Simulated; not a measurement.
# (GaAs)3(CuBr)1 [001] superlattice, started as zinc blende: phonons and vibrational spectra, part 2 of 2

Task: relax (GaAs)3(CuBr)1 [001] superlattice, started as zinc blende, then find its harmonic phonons.

DFT PBEsol, scalar-relativistic, plane waves, PAW.

So far. Step 4 (Tight relaxation): The largest force component left is 0.66 meV/Å and the pressure is 0.000 GPa, within the tolerances set. The cell now holds 23.25 Å³/atom. The relaxed cell has a, b, c = 3.998, 4.094, 11.363 Å (conventional setting).

The structure was built from a prototype and need not be the compound's stable phase.

## (5) Zone-centre response

The zone centre is the only wavevector solved here; it holds the modes that light can see, as far as symmetry allows. No field response is asked, since the mesh shows no gap.

Input file input.yaml:

```yaml
crystal:
  lattice:
    - [2.8270402349, 2.8270402349, 0.0]
    - [-2.8946789955, 2.8946789955, 0.0]
    - [0.0, 0.0, 11.3627466064]
  atoms:
    - { symbol: As, position: [0.5, 0.0, 0.130268006] }
    - { symbol: As, position: [0.0, 0.5, 0.3787889952] }
    - { symbol: As, position: [0.5, 0.0, 0.6267103209] }
    - { symbol: Br, position: [0.0, 0.5, 0.8730351165] }
    - { symbol: Cu, position: [0.5, 0.5, 0.7174874844] }
    - { symbol: Ga, position: [0.0, 0.0, 0.0103265739] }
    - { symbol: Ga, position: [0.5, 0.5, 0.2578706785] }
    - { symbol: Ga, position: [0.0, 0.0, 0.5055128246] }
kpoints:
  mp_grid: { grid: [12, 12, 4] }
hamiltonian:
  xc: pbesol
scf:
  occupations: { method: methfessel_paxton, width: 0.2 }
output:
  eigenvalues: true
phonons:
  method: dfpt
```

The run is started by

```console
> dft run input.yaml --threads 8 --pin off --max-ram 14336MiB --backend cpu --events-out ev --progress --plain --runs-dir out
```

Numbers of over 12 decimals in the logs are rounded to 6 here.

Log:

```text
zone centre: on kpoints.mp_grid the ground state, and the responses unless they are solved on pairs of k-points, stand on 222 of the mesh's 576 k-points, reduced under 2 symmetry operations, with k and −k counted as one. Each operation leaves every solved displacement unchanged or reverses it
[...]
Crystal: 8 atoms, lattice volume = 185.971 Å³
Basis set: ecut = 420 eV, 3637 PW (Γ), exchange–correlation on 54×60×160 points (8 copies of the dense FFT grid, shifted against one another)
Bands: 66, of which v1, the nominal top of the filled ones, is band 55 counted from 1 (54 counted from 0)
Symmetry: 4 space group operations
k-points: 222 of 576 (irreducible under 2 space group operations, time reversal used)
[...]
SCF iter   1: F=—  HF=-34995.224276 eV  |F-HF|=—  |Δ(HF+E_count)|=         —  Δρ=5.68e-3  dr2=7.17e-2  ethr=1.77e-3  ⟨swp⟩=5.6  Hψ=49634  notcnv=0
[...]
SCF iter  13: F=-34995.207607 eV  HF=-34995.207607 eV  |F-HF|=2.18e-11  |Δ(HF+E_count)|=  7.28e-12  S|Δr|=    0.00e0  Δρ=3.56e-8  dr2=1.83e-12  ethr=1.00e-12  ⟨swp⟩=10.2  Hψ=84345  notcnv=0
SCF 1 converged in 13 iterations: F = -34995.207607 eV  dr2 = 1.83e-12
[...]
DFPT response loops at Γ: preconditioner auto → Kerker (q_TF=auto, 2.500 Å⁻¹) (partly filled bands, converged f_vac=0.081); β = 1.00, the filter's whole step (`scf.mixing.beta` (0.50) is not read by the response loops under this deck's `scf.mixing.preconditioner`; to damp them name `kerker` or `kerker_dos`, under which they read `scf.mixing.beta`, and type it under 1.00, their step now; both keys bind the ground state too); Broyden in place of MSR1
SCF converged after 13 iterations
[...]
Free energy (F): -34995.207607 eV
[...]
Internal energy: -34995.209404 eV  (E = F + TS)
E sigma→0 (E₀):  -34995.208056 eV
Entropy (-TS):   0.001797 eV (0.225 meV/atom)
Fermi energy:    8.022999 eV
[...]
--- Band table (eV; the first three rows and the last of 222) ---
  k-point 0: bands = [... 51 lower, 6.3077, 7.1191, 7.3627, 7.5439, 8.2179, 8.7517, 8.8400, 9.6470, ... 7 higher]
  k-point 1: bands = [... 51 lower, 6.3621, 6.6351, 7.2779, 8.0737, 8.1375, 8.7276, 8.8594, 9.6277, ... 7 higher]
  k-point 2: bands = [... 51 lower, 6.4179, 6.4820, 7.1716, 8.0575, 8.4325, 8.6630, 8.9337, 9.5987, ... 7 higher]
  k-point 221: bands = [... 51 lower, 5.7925, 5.9006, 6.0662, 6.2153, 8.7443, 9.0037, 9.9414, 10.1225, ... 7 higher]
--- Phonons (Γ-DFPT): 16 representative perturbations + reference, on 222 of 576 k-points (Σ response iterations 55) ---
  k mesh reduced under 2 symmetry operations, with k and −k counted as one. Each operation leaves every solved displacement unchanged or reverses it
  ASR residual: 1.563e-4 → 0.000e0 eV/Å²; symmetrization residual: 1.288e-5 eV/Å²
  ASR residual per site (eV/Å²): 2.55e-5 1.56e-4 5.93e-5 6.95e-5 2.98e-5 7.27e-5 3.84e-5 4.29e-5
  Γ frequencies (cm⁻¹): 0.00 0.00 0.00 26.38 47.94 53.83 57.72 58.23 63.11 67.45 81.50 112.22 138.73 140.28 181.50 217.53 224.74 231.74 246.41 254.07 257.74 266.84 275.20 287.62
  non-analytic LO–TO correction: not included (Born effective charges unavailable; polar crystals: no LO–TO splitting at Γ)
```

The job ended after 11 min (8 threads of Intel Xeon Platinum 8259CL at 2.50GHz (Skylake/Cascade Lake), shared host; peak memory 8.1 GiB).

This step gave:

```yaml
sum_rule_residual_before_enforcement: 1.56e-4 eV/Å²
point_group: mm2
highest_optical_mode_at_the_zone_centre_no_lo_to_term: 287.6 cm⁻¹
lowest_optical_zone_centre_mode: 26.38 cm⁻¹
```

Patterns of degenerate modes are one choice out of their space. Modes at Γ, with each element's share of the kinetic energy:

```
mode  frequency (cm⁻¹)  symmetry  As %  Br %  Cu %  Ga %
   1               0.0  acoustic    39    14    11    36
   2               0.0  acoustic    39    14    11    36
   3               0.0  acoustic    39    14    11    36
   4              26.4        B1     3     7    86     4
   5              47.9        B2    35    14    23    28
   6              53.8        B1    41    16     0    43
   7              57.7        B1    18    59     3    20
   8              58.2        B2    31    17     9    43
   9              63.1        B2    35     7     6    52
  10              67.5        B1    44     4     0    52
  11              81.5        A1    21    27    32    20
  12             112.2        A1    23    37    20    21
  13             138.7        B2     0    48     0    51
  14             140.3        A1    33    11    29    28
  15             181.5        A1    51    10     6    33
  16             217.5        B2    58     0     0    42
  17             224.7        B2    53     0     0    47
  18             231.7        A1    44     1     1    54
  19             246.4        A1    43     0     0    56
  20             254.1        A1    46     1     1    52
  21             257.7        B1    51     0     0    49
  22             266.8        B1    53     0     0    47
  23             275.2        B1    50     0     0    50
  24             287.6        B2    49     0    51     0
```

Displacements in mode 4 (26.4 cm⁻¹), the largest set to 1:
```
As1 -0.15 -0.15  0.00
As2 -0.05 -0.05  0.00
As3 -0.08 -0.08  0.00
Br4 -0.26 -0.26  0.00
Cu5  1.00  1.00  0.00
Ga6 -0.16 -0.16  0.00
Ga7 -0.06 -0.06  0.00
Ga8 -0.10 -0.10  0.00
```

Displacements in mode 24 (287.6 cm⁻¹), the largest set to 1:
```
As1 -0.01  0.01  0.00
As2  0.01 -0.01  0.00
As3 -0.90  0.90  0.00
Br4  0.03 -0.03  0.00
Cu5  1.00 -1.00  0.00
Ga6 -0.01  0.01  0.00
Ga7  0.02 -0.02  0.00
Ga8  0.00  0.00  0.00
```

Before it was imposed, the acoustic sum rule was missed by 1.6e-4 eV/Å². Small misses are needed for a sound result but don't prove that mesh and cutoff are converged. The lowest optical mode is real, 26.4 cm⁻¹.

## (6) Isotope substitution, element Br, natural mass 79.904 amu

An isotope changes the mass and not the force constants, so no new electronic calculation is needed; the shifts show which modes move this element.

The same force constants with the mass of Br changed from 79.904 to 80.916 u (phonopy, no LO-TO term). Both lists are sorted by frequency; levels can cross, so a row need not hold one and the same mode. Modes under 3 cm⁻¹ are left out. Isotope shifts, by row:

| q | rank | natural mass (cm⁻¹) | changed mass (cm⁻¹) |
| --- | --- | --- | --- |
| 0 0 0 | 4 | 26.38 | 26.36 |
| 0 0 0 | 5 | 47.94 | 47.9 |
| 0 0 0 | 6 | 53.83 | 53.77 |
| 0 0 0 | 7 | 57.72 | 57.51 |
| 0 0 0 | 8 | 58.23 | 58.17 |
| 0 0 0 | 9 | 63.11 | 63.08 |
| 0 0 0 | 10 | 67.45 | 67.43 |
| 0 0 0 | 11 | 81.5 | 81.37 |
| 0 0 0 | 12 | 112.2 | 112 |
| 0 0 0 | 13 | 138.7 | 138.3 |
| 0 0 0 | 14 | 140.3 | 140.2 |
| 0 0 0 | 15 | 181.5 | 181.4 |
| 0 0 0 | 16 | 217.5 | 217.5 |
| 0 0 0 | 17 | 224.7 | 224.7 |
| 0 0 0 | 18 | 231.7 | 231.7 |
| 0 0 0 | 19 | 246.4 | 246.4 |
| 0 0 0 | 20 | 254.1 | 254.1 |
| 0 0 0 | 21 | 257.7 | 257.7 |
| 0 0 0 | 22 | 266.8 | 266.8 |
| 0 0 0 | 23 | 275.2 | 275.2 |
| 0 0 0 | 24 | 287.6 | 287.6 |

A mode of this element alone would shift by -0.63 %. The highest zone-centre frequency without the field goes from 287.6 to 287.6 cm⁻¹ (+0.0 %). The product of the frequency ratios over all optical modes at Γ is 0.984; the product rule, (m/m′)^(3k/2) (M′/M)^(3/2) with k = 1 such atoms and M the mass of the cell, gives 0.984.

## (7) Isotope substitution, element Cu, natural mass 63.546 amu

The same for Cu, from 63.55 to 64.93 u.

The same force constants with the mass of Cu changed from 63.546 to 64.928 u (phonopy, no LO-TO term). Both lists are sorted by frequency; levels can cross, so a row need not hold one and the same mode. Modes under 3 cm⁻¹ are left out. Isotope shifts, by row:

```
    q  rank  natural mass (cm⁻¹)  changed mass (cm⁻¹)
0 0 0     4                26.38                26.13
0 0 0     5                47.94                47.82
0 0 0     6                53.83                53.83
0 0 0     7                57.72                 57.7
0 0 0     8                58.23                58.17
0 0 0     9                63.11                63.07
0 0 0    10                67.45                67.45
0 0 0    11                 81.5                81.22
0 0 0    12                112.2                  112
0 0 0    13                138.7                138.7
0 0 0    14                140.3                139.8
0 0 0    15                181.5                181.4
0 0 0    16                217.5                217.5
0 0 0    17                224.7                224.7
0 0 0    18                231.7                231.7
0 0 0    19                246.4                246.4
0 0 0    20                254.1                254.1
0 0 0    21                257.7                257.7
0 0 0    22                266.8                266.8
0 0 0    23                275.2                275.2
0 0 0    24                287.6                286.1
```

A mode of this element alone would shift by -1.07 %. The highest zone-centre frequency without the field goes from 287.6 to 286.1 cm⁻¹ (-0.5 %). The product of the frequency ratios over all optical modes at Γ is 0.971; the product rule, (m/m′)^(3k/2) (M′/M)^(3/2) with k = 1 such atoms and M the mass of the cell, gives 0.972.

## (8) Another isotope, element Ga, natural mass 69.723 amu

The same for Ga, from 69.72 to 70.92 u.

The same force constants with the mass of Ga changed from 69.723 to 70.925 u (phonopy, no LO-TO term). Both lists are sorted by frequency; levels can cross, so a row need not hold one and the same mode. Modes under 3 cm⁻¹ are left out. Isotope shifts, by row:

```
    q  rank  natural mass (cm⁻¹)  changed mass (cm⁻¹)
0 0 0     4                26.38                26.37
0 0 0     5                47.94                47.82
0 0 0     6                53.83                53.63
0 0 0     7                57.72                57.62
0 0 0     8                58.23                58.01
0 0 0     9                63.11                62.83
0 0 0    10                67.45                67.15
0 0 0    11                 81.5                81.36
0 0 0    12                112.2                  112
0 0 0    13                138.7                138.1
0 0 0    14                140.3                139.9
0 0 0    15                181.5                  181
0 0 0    16                217.5                216.8
0 0 0    17                224.7                223.8
0 0 0    18                231.7                230.7
0 0 0    19                246.4                245.2
0 0 0    20                254.1                252.9
0 0 0    21                257.7                256.7
0 0 0    22                266.8                265.8
0 0 0    23                275.2                  274
0 0 0    24                287.6                287.6
```

A mode of this element alone would shift by -0.85 %. The highest zone-centre frequency without the field goes from 287.6 to 287.6 cm⁻¹ (+0.0 %). The product of the frequency ratios over all optical modes at Γ is 0.934; the product rule, (m/m′)^(3k/2) (M′/M)^(3/2) with k = 3 such atoms and M the mass of the cell, gives 0.935.

## (9) Results

| Quantity | Value |
| --- | --- |
| space group after relaxation (within 0.01 Å) | Pmm2 |
| volume per atom | 23.2 Å³ |
| electronic character | no gap on this mesh |
| highest optical mode at the zone centre (no LO-TO term) | 288 cm⁻¹ |
| lowest optical zone-centre mode | 26.4 cm⁻¹ |
| imaginary modes at Γ (the only wavevector solved) | none |

What this shows: The structure is stable against zone-centre distortions, since no mode there is imaginary; other wavevectors were not solved, so zone-boundary instabilities are untested. The optical modes at Γ span 26 to 288 cm⁻¹. No dispersion was computed. With no gap, or one that is small against the smearing, the frequencies hang on the k mesh and the smearing, most of all near Kohn anomalies. A semilocal functional can close a gap that the real compound would have, so the metallic treatment may be an artefact of the level. The starting cell was built on a prototype and not taken from a measurement, so the phase need not exist. These are harmonic frequencies at zero temperature: anharmonic shifts, linewidths and thermal expansion are left out.

[Logs are printed without paths, hosts, clocks, repeated set-up lines and the standing remarks that a program may print on its own settings, such as how far it seeks lower states.]

[Hosts, paths, dates, database ids (printed as entryN), source tags and the programs' standing remarks are cut or masked in the printed files.]
